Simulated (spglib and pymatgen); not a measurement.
**KPH$_{3}$O$_{4}$F: a form to analyse**

This cell was written in a non-standard basis with a shifted origin.

```yaml
crystal:
  lattice:
    - [-6.91911, 6.20159, 1.22428]
    - [-1.41018, 13.50369, 4.86009]
    - [2.43507, 5.15447, -2.85753]
  atoms:
    - { symbol: F, position: [0.95854, 0.26327, 0.49141] }
    - { symbol: F, position: [0.89854, 0.82327, 0.93141] }
    - { symbol: F, position: [0.33014, 0.76327, 0.04821] }
    - { symbol: F, position: [0.27014, 0.32327, 0.48821] }
    - { symbol: H, position: [0.82784, 0.31377, 0.36831] }
    - { symbol: H, position: [0.35984, 0.81377, 0.07031] }
    - { symbol: H, position: [0.47084, 0.77547, 0.61251] }
    - { symbol: H, position: [0.98074, 0.96607, 0.18791] }
    - { symbol: H, position: [0.32634, 0.12047, 0.03351] }
    - { symbol: H, position: [0.86884, 0.77277, 0.90931] }
    - { symbol: H, position: [0.43524, 0.31107, 0.07691] }
    - { symbol: H, position: [0.24794, 0.62047, 0.79171] }
    - { symbol: H, position: [0.90234, 0.46607, 0.94611] }
    - { symbol: H, position: [0.40084, 0.27277, 0.61131] }
    - { symbol: H, position: [0.79344, 0.27547, 0.90271] }
    - { symbol: H, position: [0.75784, 0.81107, 0.36711] }
    - { symbol: K, position: [0.38604, 0.06827, 0.56051] }
    - { symbol: K, position: [0.29264, 0.56827, 0.36911] }
    - { symbol: K, position: [0.93604, 0.01827, 0.61051] }
    - { symbol: K, position: [0.84264, 0.51827, 0.41911] }
    - { symbol: O, position: [0.21574, 0.51317, 0.86431] }
    - { symbol: O, position: [0.66514, 0.37007, 0.21361] }
    - { symbol: O, position: [0.92034, 0.92557, 0.21661] }
    - { symbol: O, position: [0.40994, 0.87007, 0.11241] }
    - { symbol: O, position: [0.64714, 0.41027, 0.77411] }
    - { symbol: O, position: [0.01294, 0.07337, 0.11531] }
    - { symbol: O, position: [0.04374, 0.42557, 0.99841] }
    - { symbol: O, position: [0.65554, 0.57337, 0.80411] }
    - { symbol: O, position: [0.18494, 0.16097, 0.98121] }
    - { symbol: O, position: [0.88114, 0.67627, 0.50811] }
    - { symbol: O, position: [0.58154, 0.17627, 0.20551] }
    - { symbol: O, position: [0.56354, 0.21647, 0.76601] }
    - { symbol: O, position: [0.57314, 0.01317, 0.17551] }
    - { symbol: O, position: [0.34754, 0.91027, 0.47151] }
    - { symbol: O, position: [0.81874, 0.71647, 0.86721] }
    - { symbol: O, position: [0.30834, 0.66097, 0.76301] }
    - { symbol: P, position: [0.98924, 0.58767, 0.81221] }
    - { symbol: P, position: [0.23944, 0.99887, 0.16741] }
    - { symbol: P, position: [0.57804, 0.49887, 0.90101] }
    - { symbol: P, position: [0.65064, 0.08767, 0.07861] }
```

Question: What is the symmetry of this crystal? Give space group, standard cell and sites.

Answer: Monoclinic, point group 2/m, Pearson symbol mP40; the primitive cell holds 40 atoms. Sites, in one of the equivalent choices of origin:

Space group P2₁/c (No. 14); a = 6.377 Å, b = 7.498 Å, c = 9.372 Å, α = γ = 90.00°, β = 101.21°

```
atom  site  symmetry       x       y       z
----  ----  --------  ------  ------  ------
K       4e         1  0.1543  0.7250  0.0467
H       4e         1  0.1010  0.0205  0.2340
H       4e         1  0.3951  0.4822  0.3387
H       4e         1  0.3709  0.1728  0.4608
P       4e         1  0.3832  0.2056  0.1693
O       4e         1  0.3591  0.3677  0.0617
O       4e         1  0.5987  0.1170  0.1498
O       4e         1  0.4056  0.2801  0.3213
O       4e         1  0.1994  0.0768  0.1276
F       4e         1  0.0284  0.9700  0.3142
```

Structure: Materials Project mp-24214, relaxed with DFT. By spglib and pymatgen, symprec 0.01 Å.
